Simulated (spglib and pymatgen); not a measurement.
**LaYbS₃: a form to analyse**

Given:

```yaml
crystal:
  lattice:
    - [7.76353, 0.00000, 0.00000]
    - [0.00000, 8.96841, 0.00000]
    - [0.00000, 0.00000, 7.16716]
  atoms:
    - { symbol: La, position: [0.40239, 0.75000, 0.52102] }
    - { symbol: La, position: [0.59761, 0.25000, 0.47898] }
    - { symbol: La, position: [0.09761, 0.25000, 0.02102] }
    - { symbol: La, position: [0.90239, 0.75000, 0.97898] }
    - { symbol: Yb, position: [0.50000, 0.00000, 0.00000] }
    - { symbol: Yb, position: [0.00000, 0.00000, 0.50000] }
    - { symbol: Yb, position: [0.00000, 0.50000, 0.50000] }
    - { symbol: Yb, position: [0.50000, 0.50000, 0.00000] }
    - { symbol: S, position: [0.19237, 0.58358, 0.81515] }
    - { symbol: S, position: [0.80763, 0.41642, 0.18485] }
    - { symbol: S, position: [0.30763, 0.41642, 0.31515] }
    - { symbol: S, position: [0.69237, 0.58358, 0.68485] }
    - { symbol: S, position: [0.69237, 0.91642, 0.68485] }
    - { symbol: S, position: [0.30763, 0.08358, 0.31515] }
    - { symbol: S, position: [0.80763, 0.08358, 0.18485] }
    - { symbol: S, position: [0.19237, 0.91642, 0.81515] }
    - { symbol: S, position: [0.41083, 0.25000, 0.81321] }
    - { symbol: S, position: [0.58917, 0.75000, 0.18679] }
    - { symbol: S, position: [0.08917, 0.75000, 0.31321] }
    - { symbol: S, position: [0.91083, 0.25000, 0.68679] }
```

**Question.** What is the symmetry of this crystal? Give space group, standard cell and sites.

**Answer.** Orthorhombic, point group mmm, Pearson symbol oP20; the primitive cell holds 20 atoms. Sites, in one of the equivalent choices of origin:

Space group Pnma (No. 62); a = 7.764 Å, b = 8.968 Å, c = 7.167 Å, α = β = γ = 90.00°

```
atom  site  symmetry       x       y       z
----  ----  --------  ------  ------  ------
La      4c       .m.  0.0976  0.2500  0.0210
Yb      4b        -1  0.0000  0.0000  0.5000
S       8d         1  0.3076  0.0836  0.3152
S       4c       .m.  0.0892  0.7500  0.3132
```

Structure: Materials Project mp-21106, relaxed with DFT. By spglib and pymatgen, symprec 0.01 Å.
